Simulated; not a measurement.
Defect migration in RbCdBr3 (Pnma): Br vacancy, charge state +1. Method: PBE, PAW (plane waves to 420 eV).

Cell of 60 host sites held at the relaxed PBE lattice; the Γ point alone; Fermi-Dirac width 0.01 eV, spin-restricted; finite-size errors left in. Static, classical nuclei. The charge state is imposed; whether it is stable for some Fermi level was not computed. Forms of the defect that were not tried may lie lower.

Image 4 of the converged band (one Br atom jumps into the vacancy from a nearby Br site), 0.32 eV above the start, with the true forces in eV/Å:

```xyz
59
Lattice="9.795 0.000 0.000 0.000 12.941 0.000 0.000 0.000 15.976" Properties=species:S:1:pos:R:3:forces:R:3 pbc="T T T"
Rb     0.641     3.243    10.667   -0.0052    0.0006   -0.0116
Rb     0.573     7.586    10.648   -0.0038   -0.0001    0.0024
Rb     0.573    11.843    10.648   -0.0038   -0.0003    0.0028
Rb     9.247     1.074     5.260    0.0002    0.0001    0.0038
Rb     9.246     5.413     5.260    0.0004   -0.0003    0.0037
Rb     9.228     9.713     5.260   -0.0001    0.0003   -0.0028
Rb     4.333     1.062     2.885   -0.0120    0.0063   -0.0123
Rb     4.334     5.423     2.883   -0.0126   -0.0062   -0.0115
Rb     4.299     9.713     2.901    0.0044    0.0001   -0.0011
Rb     5.358     3.243    13.072   -0.0294    0.0004    0.0090
Rb     5.530     7.561    13.128   -0.0096   -0.0007   -0.0026
Rb     5.529    11.867    13.128   -0.0096    0.0003   -0.0030
Cd     3.332     3.243     7.094    0.0002    0.0009    0.0006
Cd     3.333     7.547     7.128   -0.0001    0.0040   -0.0036
Cd     3.333    11.880     7.128    0.0000   -0.0014   -0.0032
Cd     6.527     1.094     8.874   -0.0010    0.0004    0.0012
Cd     6.528     5.392     8.874   -0.0024    0.0004   -0.0004
Cd     6.507     9.714     8.850   -0.0001    0.0001    0.0023
Cd     1.569     0.670    14.955    0.0090    0.0163   -0.0024
Cd     1.571     5.817    14.951    0.0071   -0.0141    0.0012
Cd     1.600     9.714    15.155   -0.0068    0.0003    0.0053
Cd     8.142     3.245     1.133   -0.0450   -0.0011    0.0146
Cd     8.123     7.554     0.904   -0.0044   -0.0179   -0.0124
Cd     8.122    11.875     0.903   -0.0029    0.0154   -0.0134
Br     2.231     3.244     4.629   -0.0020   -0.0004    0.0035
Br     2.214     7.553     4.680    0.0001    0.0005   -0.0020
Br     2.213    11.874     4.681    0.0004   -0.0008   -0.0028
Br     7.634     1.115    11.333   -0.0086    0.0039   -0.0014
Br     7.634     5.372    11.332   -0.0076   -0.0039    0.0001
Br     7.612     9.714    11.300   -0.0069   -0.0002   -0.0038
Br     2.660     0.957    12.533   -0.0417    0.0038    0.0123
Br     2.662     5.531    12.530   -0.0413   -0.0048    0.0109
Br     2.651     9.713    12.738   -0.0009    0.0003   -0.0039
Br     7.050     3.241     3.526   -0.0216    0.0010    0.0212
Br     7.067     7.564     3.335    0.0058   -0.0047   -0.0056
Br     7.068    11.862     3.335    0.0054    0.0061   -0.0059
Br     3.279     7.574     0.111   -0.0038   -0.0013    0.0002
Br     3.280    11.854     0.110   -0.0040    0.0001    0.0016
Br     6.617     1.255    15.856   -0.0158   -0.0095   -0.0019
Br     6.615     5.231    15.857   -0.0145    0.0108   -0.0024
Br     6.544     9.713    15.928   -0.0050    0.0009   -0.0048
Br     1.715     1.100     8.038   -0.0011   -0.0022    0.0000
Br     1.715     5.389     8.039   -0.0014   -0.0005    0.0002
Br     1.721     9.715     8.050   -0.0003   -0.0016   -0.0032
Br     8.133     3.243     7.930   -0.0031    0.0000   -0.0037
Br     8.120     7.551     7.912   -0.0021   -0.0002    0.0002
Br     8.120    11.877     7.912   -0.0028    0.0001    0.0002
Br     4.676     3.243     9.574   -0.0051   -0.0001    0.0016
Br     4.686     7.555     9.580   -0.0034   -0.0022    0.0024
Br     4.686    11.874     9.580   -0.0032    0.0012    0.0015
Br     5.166     1.089     6.413   -0.0012   -0.0028    0.0004
Br     5.166     5.397     6.414   -0.0007    0.0023   -0.0010
Br     5.163     9.714     6.406   -0.0004    0.0002   -0.0062
Br     0.137     1.055     1.533   -0.0157    0.0343   -0.0404
Br     0.135     5.431     1.534   -0.0147   -0.0333   -0.0412
Br     0.239     9.713     1.550    0.0081    0.0005    0.0008
Br    11.935     3.244    15.523    0.3112   -0.0002    0.1023
Br     9.423     7.611    14.353    0.0137   -0.0192    0.0010
Br     9.424    11.815    14.352    0.0120    0.0184    0.0026
```
